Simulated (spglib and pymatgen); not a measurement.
## YAl2Pd5: one structure

This cell was written in a non-standard basis with a shifted origin.

```yaml
crystal:
  lattice:
    - [-4.39994, 17.63987, -13.29619]
    - [-2.37136, 10.53265, -10.25462]
    - [-3.92884, 4.35367, -5.43036]
  atoms:
    - { symbol: Al, position: [0.19778, 0.77702, 0.98827] }
    - { symbol: Al, position: [0.19778, 0.27040, 0.98827] }
    - { symbol: Pd, position: [0.69778, 0.87889, 0.48827] }
    - { symbol: Pd, position: [0.69778, 0.37889, 0.48827] }
    - { symbol: Pd, position: [0.69778, 0.66853, 0.48827] }
    - { symbol: Pd, position: [0.69778, 0.16853, 0.48827] }
    - { symbol: Pd, position: [0.19778, 0.02371, 0.98827] }
    - { symbol: Y, position: [0.19778, 0.52371, 0.98827] }
```

### Question
Find the space group, the conventional cell and the occupied Wyckoff positions.

### Answer
Tetragonal, point group 4/mmm, Pearson symbol tI16; the primitive cell holds 8 atoms. Sites, in one of the equivalent choices of origin:

Space group I4/mmm (No. 139); a = b = 4.111 Å, c = 14.890 Å, α = β = γ = 90.00°

```csv
atom,site,symmetry,x,y,z
Y,2a,4/mmm,0.0000,0.0000,0.0000
Al,4e,4mm,0.0000,0.0000,0.2533
Pd,2b,4/mmm,0.0000,0.0000,0.5000
Pd,8g,2mm.,0.0000,0.5000,0.1448
```

Structure: Materials Project mp-1078938, relaxed with DFT. Analysis: spglib and pymatgen, 0.01 Å.
